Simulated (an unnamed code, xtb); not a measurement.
Zero-point energy: GFN2-xTB against PBE0 for 16 period-3 main-group species (kcal/mol; each level at its own relaxed geometries; xtb for GFN2-xTB; the unnamed code for the rest; where no basis is named, def2-TZVP; DFT functionals carry a dispersion term only where D3 is named).

```
species                                                                       quantity  GFN2-xTB    PBE   PBE0  GFN2-xTB − PBE0
----------------------------------------------------------  --------------------------  --------  -----  -----  ---------------
Al2(mu-Me)2H4, singlet                                      harmonic zero-point energy     56.96  61.53  63.34            -6.38
SiH(Me)3 (SMILES C[SiH](C)C), singlet                       harmonic zero-point energy     74.13  72.42  74.46            -0.33
AlCl3, singlet                                              harmonic zero-point energy      2.94   2.93   3.04            -0.10
Si(Me)2 (SMILES C[Si]C), singlet                            harmonic zero-point energy     44.98  43.14  44.46            +0.52
Si(OH)4 (SMILES O[Si](O)(O)O), singlet                      harmonic zero-point energy     34.80  35.18  36.53            -1.73
Al2(mu-F)2F4, singlet                                       harmonic zero-point energy      9.94  10.75  11.24            -1.31
Al2(mu-Cl)2H4, singlet                                      harmonic zero-point energy     18.75  19.54  20.15            -1.39
Cl2H2OSi2, Cl[Si@@H]1O[Si@@H]1Cl (Cs), singlet              harmonic zero-point energy     14.87  15.56  16.27            -1.40
isotetrasilane (SMILES [SiH3][SiH]([SiH3])[SiH3]), singlet  harmonic zero-point energy     49.75  50.69  52.31            -2.56
SiHCl3, singlet                                             harmonic zero-point energy      7.95   8.54   8.87            -0.92
trisilane (SMILES [SiH3][SiH2][SiH3]), singlet              harmonic zero-point energy     39.61  40.18  41.46            -1.85
H7NSi3 (SMILES N1[SiH2][SiH2][SiH2]1), singlet              harmonic zero-point energy     39.90  41.01  42.47            -2.58
H6S2Si2 (SMILES [SiH3]SS[SiH3]), singlet                    harmonic zero-point energy     32.47  32.61  33.77            -1.31
Si(Me)2Cl2 (SMILES C[Si](C)(Cl)Cl), singlet                 harmonic zero-point energy     48.10  47.28  48.65            -0.55
SiF2Cl2, singlet                                            harmonic zero-point energy      5.41   5.97   6.25            -0.84
Si(Me)3(OH) (SMILES C[Si](C)(C)O), singlet                  harmonic zero-point energy     77.79  75.85  78.07            -0.28
```

Over these rows GFN2-xTB lies above PBE0 in 1 and below it in 15. Mean signed difference -1.44 kcal/mol (median -1.31), mean absolute 1.50 kcal/mol. Range: -6.38 (Al2(mu-Me)2H4, singlet) to +0.52 (Si(Me)2 (SMILES C[Si]C), singlet); the mean absolute value is 4.1 % of the mean PBE0 value.

PBE0 is itself an approximate functional, so these are differences between two approximations. How the rows were picked: each rests on the lowest structure that PBE0 found for a species, here main-group singlets alone, and only if it has the bonds drawn (isomer and cluster sets apart). 36 such values of this class stand on points that pass the checks (modes over 15 cm⁻¹, clear bonding, no singlet with degenerate open orbitals and, where defined, T1 under 0.022 for singlets or 0.03 for open shells and <S²> within 0.1 of the pure value); species with a large T1 in CCSD(T) are not taken. For 21 of them GFN2-xTB reaches like points (same bonds, angles within 12°, torsions within 30°, angle sums at three-coordinate atoms within 8°) that pass too; the other 15 are left out, so the spread may be understated. These 16, one a species, are a random draw from those not tabulated elsewhere. Differences are taken before rounding.
